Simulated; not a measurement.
# OH on Ta(110): change of the work function, part 2 of 3

How does OH on the top site change the work function of Ta(110) as the layer fills?

Plane-wave DFT, PBE, built-in PAW (the session's first sound run).

So far, work function, upper face (eV): step 2 (the clean slab) 4.76; step 3 (18 atoms, coverage 0.25 ML, cell 2x2) 3.14.

## 4. Adsorbate added, k-mesh 6×6×1, coverage 0.5 ML

System of this step: OH/Ta(110). The cell holds 20 atoms: 16 Ta, 2 O and 2 H. Its edges and angles: a = 5.733 Å, b = 5.733 Å, c = 28.275 Å, α = 90.0°, β = 90.0°, γ = 70.5°. Vacuum lies along c.

Another coverage, to see how the dipoles act on each other as their distance changes.

Input file input.yaml:

```yaml
crystal:
  lattice:
    - [4.6810468914, -3.31, 0.0]
    - [4.6810468914, 3.31, 0.0]
    - [0.0, 0.0, 28.2749235356]
  atoms:
    - { symbol: Ta, position: [0.0, 0.0, 0.3183032481] }
    - { symbol: Ta, position: [0.25, 0.25, 0.4010806053] }
    - { symbol: Ta, position: [0.0, 0.0, 0.4840286351] }
    - { symbol: Ta, position: [0.25, 0.25, 0.5635708799] }
    - { symbol: Ta, position: [0.0, 0.5, 0.3183032481] }
    - { symbol: Ta, position: [0.25, 0.75, 0.4010806053] }
    - { symbol: Ta, position: [0.0, 0.5, 0.4840286351] }
    - { symbol: Ta, position: [0.25, 0.75, 0.5635708799] }
    - { symbol: Ta, position: [0.5, 0.0, 0.3183032481] }
    - { symbol: Ta, position: [0.75, 0.25, 0.4010806053] }
    - { symbol: Ta, position: [0.5, 0.0, 0.4840286351] }
    - { symbol: Ta, position: [0.75, 0.25, 0.5635708799] }
    - { symbol: Ta, position: [0.5, 0.5, 0.3183032481] }
    - { symbol: Ta, position: [0.75, 0.75, 0.4010806053] }
    - { symbol: Ta, position: [0.5, 0.5, 0.4840286351] }
    - { symbol: Ta, position: [0.75, 0.75, 0.5635708799] }
    - { symbol: O, position: [0.25, 0.25, 0.6470370649] }
    - { symbol: O, position: [0.75, 0.75, 0.6470370649] }
    - { symbol: H, position: [0.25, 0.25, 0.6816967519] }
    - { symbol: H, position: [0.75, 0.75, 0.6816967519] }
kpoints:
  mp_grid: { grid: [6, 6, 1] }
hamiltonian:
  xc: pbe
scf:
  occupations: { method: fermi_dirac, width: 0.1 }
  convergence: { dr2_threshold: 1.0e-08 }
efield:
  axis: 3
  dipole_correction: true
  ramp_position: 0.97
  ramp_width: 0.06
relax:
  f_tol: 0.02
  max_steps: 60
  constraints: [{ sites: [0, 1, 4, 5, 8, 9, 12, 13] }]
output:
  bader: true
  dos: { projected: true, e_range: [-8, 4] }
  write_potential: true
  write_density: true
  volumetric_format: npy
```

Run with:

```
dft run input.yaml --threads 4 --pin off --max-ram 6144MiB --backend cpu --events-out ev --progress --plain --runs-dir out
```

The job ended after 5.4 min (4 threads of Arm Neoverse V2, shared host; peak memory 3.2 GiB; 21 min of CPU time).

Relaxation path:

```
step  energy less that of the first step (eV)  largest force component (eV/Å)
   1                                   0.0000                          3.8190
   2                                  -1.9859                          2.7544
   3                                  -2.2851                          4.1506
   4                                  -2.5160                          0.4918
   5                                  -2.6161                          0.0749
   6                                  -2.6164                          0.0095
```

The run keeps the 8 symmetry operations that it works with, so distortions that break them were not tested.

The atoms that moved most (Å):

```
atom     dx     dy      dz  length
 Ta4  0.000  0.000   0.329   0.329
Ta16  0.000  0.000   0.329   0.329
 H20  0.000  0.000  -0.148   0.148
 H19  0.000  0.000  -0.148   0.148
 O18  0.000  0.000  -0.128   0.128
 O17  0.000  0.000  -0.128   0.128
 Ta8  0.000  0.000  -0.123   0.123
Ta12  0.000  0.000  -0.123   0.123
```

The relaxed structure:

```
Ta O H
1.0
     4.68105   -3.31000    0.00000
     4.68105    3.31000    0.00000
     0.00000    0.00000   28.27492
Ta O H
16 2 2
Direct
  0.00000 0.00000 0.31830
  0.25000 0.25000 0.40108
  0.00000 0.00000 0.48309
  0.25000 0.25000 0.57520
  0.00000 0.50000 0.31830
  0.25000 0.75000 0.40108
  0.00000 0.50000 0.48496
  0.25000 0.75000 0.55923
  0.50000 0.00000 0.31830
  0.75000 0.25000 0.40108
  0.50000 0.00000 0.48496
  0.75000 0.25000 0.55923
  0.50000 0.50000 0.31830
  0.75000 0.75000 0.40108
  0.50000 0.50000 0.48309
  0.75000 0.75000 0.57520
  0.25000 0.25000 0.64250
  0.75000 0.75000 0.64250
  0.25000 0.25000 0.67645
  0.75000 0.75000 0.67645
```

This step gave:

```yaml
energy_at_zero_smearing: -160075.3775 eV
work_function_upper_face: 2.098 eV
work_function_lower_face: 4.802 eV
dipole_along_the_normal: 0.4630 e·Å
step_between_the_vacuum_levels: -2.704 eV
```

The density of states has structure finer than the step of the table below, so its rows give means over 0.25 eV, whole bins alone (the curve runs from -8 to 1.98 eV). Peaks (eV: height): -4.750: 25.9, -1.410: 34.3, -1.320: 34.5, -1.200: 39.7, -1.050: 43.0, -0.630: 31.8, -0.450: 30.2.

Density of states against energy, zero at the Fermi level; means over each step:

```
energy (eV)  density of states (states/eV a cell)
      -7.75                                     0
      -7.50                                0.0375
      -7.25                                 0.840
      -7.00                                 0.850
      -6.75                                 0.962
      -6.50                                 0.952
      -6.25                                  1.31
      -6.00                                  2.34
      -5.75                                  2.33
      -5.50                                  2.89
      -5.25                                  5.58
      -5.00                                  7.24
      -4.75                                  16.8
      -4.50                                  11.1
      -4.25                                  8.29
      -4.00                                  11.5
      -3.75                                  13.4
      -3.50                                  7.98
      -3.25                                  15.2
      -3.00                                  18.1
      -2.75                                  16.3
      -2.50                                  9.96
      -2.25                                  10.9
      -2.00                                  7.91
      -1.75                                  9.07
      -1.50                                  23.7
      -1.25                                  28.4
      -1.00                                  27.8
      -0.75                                  24.7
      -0.50                                  25.8
      -0.25                                  23.3
       0.00                                  19.9
       0.25                                  16.5
       0.50                                  13.8
       0.75                                  13.3
       1.00                                  16.0
       1.25                                  10.3
       1.50                                  11.2
       1.75                                  14.2
```

Projected DOS per atom over height of the atomic layer and energy from the Fermi level. Layers: Ta4 Ta4 Ta4 Ta2 Ta2 O2 H2 from below.

Ten even steps from '_' (0.00 states/eV) to '@' (3.69 states/eV), each cell a mean:
```
::....::..____
......::..____
::....==::____
::....--::____
==::::--::____
++----====____
==--====--____
==++==--::____
..........____
......::..____
::::::::::____
::::::::..____
..::::....____
__........--__
______..::@@__
________..++__
______________
______________
______________
______________
______________
______________
```
Columns: height of the atomic layer (Å) from 9 to 19.1 (not evenly spaced); rows upwards: energy from the Fermi level (eV) from -7.96 to 1.95.

The relaxation took 6 steps and lowered the energy by 2.6 eV; the largest force on the free atoms ends at 0.0095 eV/Å.

The covered face has 2.10 eV, -2.67 eV against the clean one; the bare back face has moved by -0.02 eV, a measure of how thin the slab is.

## 5. The covered slab, k-mesh 11×11×1, coverage 1 ML

System of this step: OH/Ta(110). The cell holds 6 atoms: 4 Ta, 1 O and 1 H. Cell: a = 2.867 Å, b = 2.867 Å, c = 28.275 Å, α = 90.0°, β = 90.0°, γ = 70.5°. Vacuum lies along c.

input.yaml, the sections that differ from step 4:

```yaml
crystal:
  lattice:
    - [2.3405234457, -1.655, 0.0]
    - [2.3405234457, 1.655, 0.0]
    - [0.0, 0.0, 28.2749235356]
  atoms:
    - { symbol: Ta, position: [0.0, 0.0, 0.3183032481] }
    - { symbol: Ta, position: [0.5, 0.5, 0.4010806053] }
    - { symbol: Ta, position: [0.0, 0.0, 0.4840286351] }
    - { symbol: Ta, position: [0.5, 0.5, 0.5635708799] }
    - { symbol: O, position: [0.5, 0.5, 0.6470370649] }
    - { symbol: H, position: [0.5, 0.5, 0.6816967519] }
kpoints:
  mp_grid: { grid: [11, 11, 1] }
relax:
  f_tol: 0.02
  max_steps: 60
  constraints: [{ sites: [0, 1] }]
output:
  bader: true
  write_potential: true
  write_density: true
  volumetric_format: npy
# hamiltonian, scf, efield: as in step 4
```

It took 50 s on 4 threads; peak memory 0.61 GiB.

Relaxation path:

```
step  energy less that of the first step (eV)  largest force component (eV/Å)
   1                                   0.0000                          4.2802
   2                                  -1.2174                          3.2517
   3                                  -1.2554                          5.4668
   4                                  -1.5871                          0.5942
   5                                  -1.5992                          0.2070
   6                                  -1.5996                          0.0025
```

Forces are held to the 4 operations that the run works with; a distortion that breaks them can't arise in this run.

The atoms that moved most (Å):

```
atom     dx     dy      dz  length
  H6  0.000  0.000  -0.327   0.327
  O5  0.000  0.000  -0.310   0.310
 Ta4  0.000  0.000   0.169   0.169
 Ta3  0.000  0.000  -0.035   0.035
```

Running mean over 2.341 Å of the planar mean; the ramp of the sawtooth is left out. Table of electron's electrostatic potential energy less the Fermi level by z:

```
z (Å)  electron's electrostatic potential energy less the Fermi level (eV)
    4                                                                 4.79
    5                                                                 4.77
    6                                                                 4.60
    7                                                                 2.93
    8                                                                -5.20
    9                                                                -10.1
   10                                                                -10.1
   11                                                                -9.99
   12                                                                -10.1
   13                                                                -10.1
   14                                                                -9.72
   15                                                                -9.15
   16                                                                -10.4
   17                                                                -8.44
   18                                                                -1.98
   19                                                               -0.621
   20                                                                0.885
   21                                                                 1.50
   22                                                                 1.58
   23                                                                 1.60
   24                                                                 1.61
   25                                                                 1.61
```

The relaxation took 6 steps and lowered the energy by 1.6 eV; the largest force on the free atoms ends at 0.0025 eV/Å.

The covered face has 1.61 eV, -3.15 eV against the clean one; the bare back face has moved by -0.03 eV, a measure of how thin the slab is.

## 6. Work function against coverage

This step: plane-wave DFT, PBE, built-in PAW; work function against coverage.

The runs are now put side by side.

Numbers from this step:

```yaml
work_function_of_the_clean_face: 4.763 eV
largest_change_of_the_work_function: -3.152 eV
```

The work function of the covered face by coverage:

```
coverage (adsorbates/nm²)  work function of the covered face (eV)
                     0.00                                    4.76
                     3.23                                    3.14
                     6.45                                    2.10
                    12.91                                    1.61
```

The dipole per adsorbate comes from the change of the cell's dipole. Coverage, by row:

```
coverage (1/nm²)  coverage (ML)  work function (eV)  change (eV)  dipole per adsorbate, positive end outwards (debye)  mean height of the added atoms over the highest substrate atom (Å)
           3.227           0.25               3.137       -1.627                                                1.321                                                               2.378
           6.454            0.5               2.098       -2.665                                                1.089                                                               2.383
           12.91              1               1.612       -3.152                                                0.643                                                               2.362
```

## 7. The slab at 0.25 ML, atoms frozen

This step: plane-wave DFT, PBE, built-in PAW.

System of this step: OH/Ta(110). The cell holds 18 atoms: 16 Ta, 1 O and 1 H. Cell: a = 5.733 Å, b = 5.733 Å, c = 28.275 Å, α = 90.0°, β = 90.0°, γ = 70.5°. Vacuum lies along c.

To see where the charge goes, the covered slab, the bare substrate and the adsorbate layer are each run at the same frozen positions and on the same grid.

Input file input.yaml:

```yaml
crystal:
  lattice:
    - [4.6810468914, -3.31, 0.0]
    - [4.6810468914, 3.31, 0.0]
    - [0.0, 0.0, 28.2749235356]
  atoms:
    - { symbol: Ta, position: [0.0, 0.0, 0.3183032481] }
    - { symbol: Ta, position: [0.25, 0.25, 0.4010806053] }
    - { symbol: Ta, position: [0.0005471513, 0.0005471513, 0.483378178] }
    - { symbol: Ta, position: [0.25, 0.25, 0.5776278187] }
    - { symbol: Ta, position: [0.0, 0.5, 0.3183032481] }
    - { symbol: Ta, position: [0.25, 0.75, 0.4010806053] }
    - { symbol: Ta, position: [-0.0009818664, 0.5009818664, 0.4848162412] }
    - { symbol: Ta, position: [0.25, 0.75, 0.5615209373] }
    - { symbol: Ta, position: [0.5, 0.0, 0.3183032481] }
    - { symbol: Ta, position: [0.75, 0.25, 0.4010806053] }
    - { symbol: Ta, position: [0.5009818664, -0.0009818664, 0.4848162412] }
    - { symbol: Ta, position: [0.75, 0.25, 0.5615209373] }
    - { symbol: Ta, position: [0.5, 0.5, 0.3183032481] }
    - { symbol: Ta, position: [0.75, 0.75, 0.4010806053] }
    - { symbol: Ta, position: [0.4994528487, 0.4994528487, 0.483378178] }
    - { symbol: Ta, position: [0.75, 0.75, 0.5620820333] }
    - { symbol: O, position: [0.25, 0.25, 0.6447316752] }
    - { symbol: H, position: [0.25, 0.25, 0.6786998716] }
kpoints:
  mp_grid: { grid: [6, 6, 1] }
hamiltonian:
  xc: pbe
scf:
  occupations: { method: fermi_dirac, width: 0.1 }
  convergence: { dr2_threshold: 1.0e-08 }
efield:
  axis: 3
  dipole_correction: true
  ramp_position: 0.97
  ramp_width: 0.06
output:
  write_potential: true
  write_density: true
  volumetric_format: npy
```

Elapsed: 55 s, on 4 threads; peak memory 3 GiB.

Numbers from this step:

```yaml
energy_at_zero_smearing: -159490.9974 eV
work_function_upper_face: 3.137 eV
work_function_lower_face: 4.797 eV
dipole_along_the_normal: 0.2843 e·Å
step_between_the_vacuum_levels: -1.660 eV
```

The work function of the upper face is 3.14 eV.

## 8. The substrate of the 0.25 ML cell alone

System of this step: OH/Ta(110), substrate alone, atoms held. The cell holds 16 atoms: 16 Ta. Cell: a = 5.733 Å, b = 5.733 Å, c = 28.275 Å, α = 90.0°, β = 90.0°, γ = 70.5°. Vacuum lies along c.

The second part, atoms unmoved.

Changes to input.yaml since step 7:

```diff
@@ -22,4 +22,2 @@
     - { symbol: Ta, position: [0.75, 0.75, 0.5620820333] }
-    - { symbol: O, position: [0.25, 0.25, 0.6447316752] }
-    - { symbol: H, position: [0.25, 0.25, 0.6786998716] }
 kpoints:
```

The job ended after 48 s (4 threads; peak memory 2.9 GiB).

Numbers from this step:

| Item | Value |
| --- | --- |
| energy at zero smearing | -158906.2767 eV |
| work function, upper face | 4.504 eV |
| work function, lower face | 4.805 eV |
| dipole along the normal | 0.05159 e·Å |
| step between the vacuum levels | -0.3012 eV |

The work function of the upper face is 4.50 eV.

## 9. The adsorbate layer of the 0.25 ML cell alone

System of this step: OH/Ta(110), adsorbate layer alone, atoms held. The cell holds 2 atoms: 1 O and 1 H. Its edges and angles: a = 5.733 Å, b = 5.733 Å, c = 28.275 Å, α = 90.0°, β = 90.0°, γ = 70.5°. Vacuum lies along c.

The third part; a free layer of atoms may carry a moment, so spin is on.

input.yaml, the sections that differ from step 8:

```yaml
crystal:
  lattice:
    - [4.6810468914, -3.31, 0.0]
    - [4.6810468914, 3.31, 0.0]
    - [0.0, 0.0, 28.2749235356]
  atoms:
    - { symbol: O, position: [0.25, 0.25, 0.6447316752], spin: 1.0 }
    - { symbol: H, position: [0.25, 0.25, 0.6786998716] }
magnetization:
  spin_polarized: true
# kpoints, hamiltonian, scf, efield, output: as in step 8
```

Wall time 13 s (4 threads); peak memory 0.96 GiB.

This step gave:

```yaml
energy_at_zero_smearing: -580.1620 eV
total_moment: 1.0000 μB
site_moments: 0.3098, -0.004398 μB
dipole_along_the_normal: 0.3090 e·Å
step_between_the_vacuum_levels: -1.805 eV
```

Site moment by atom:

```
atom  site moment (μB)
  O1             0.310
  H2            -0.004
```

The free layer carries a moment of 1.0 μB a cell.

## 10. Density difference at 0.25 ML

This step: plane-wave DFT, PBE, built-in PAW; density difference on adsorption.

The densities of the parts are taken from that of the whole and averaged over planes; the first moment of what is left gives the step in the potential.

This step gave:

```yaml
largest_charge_moved: -0.005503 e/Å²
potential_step_from_the_moved_charge: 0.4453 eV
```

The electron density difference oscillates, so the rows of the table below give means over windows of 1 Å about each position, cut where the curve ends. Its maxima inside the range that stand out by 2 % of the span (Å: e/Å³): 14.4: 8.6e-4, 16.3: 0.00428, 18.3: 0.00965. Its minima: 13.7: -4.6e-4, 15.5: -0.00177, 16.9: -0.0139, 19.3: -0.00198.

Planar mean, whole system less its parts. The electron density difference by z; means over each step:

z (Å), electron density difference (e/Å³) and a bar from the least value:
```
        4     0.0000 ################
        5     0.0000 ################
        6     0.0000 ################
        7     0.0000 ################
        8     0.0000 ################
        9     0.0000 ################
       10     0.0000 ################
       11     0.0000 ################
       12     0.0000 ################
       13     0.0000 ################
       14     0.0002 ################
       15    -0.0003 ###############
       16     0.0018 ####################
       17    -0.0070 
       18     0.0062 ##############################
       19    -0.0002 ###############
       20    -0.0006 ###############
       21     0.0000 ################
       22     0.0000 ################
```

(Continued in part 3 of 3.)

[Logs are printed without paths, hosts, clocks, repeated set-up lines and the standing remarks that a program may print on its own settings, such as how far it seeks lower states.]

[Hosts, paths, dates, database ids (printed as entryN), source tags and the programs' standing remarks are cut or masked in the printed files.]

[Maps of the electrostatic potential energy from the program leave out the sawtooth potential of an applied field or a dipole correction, so their vacuum need not be flat; planar profiles and work functions include it.]
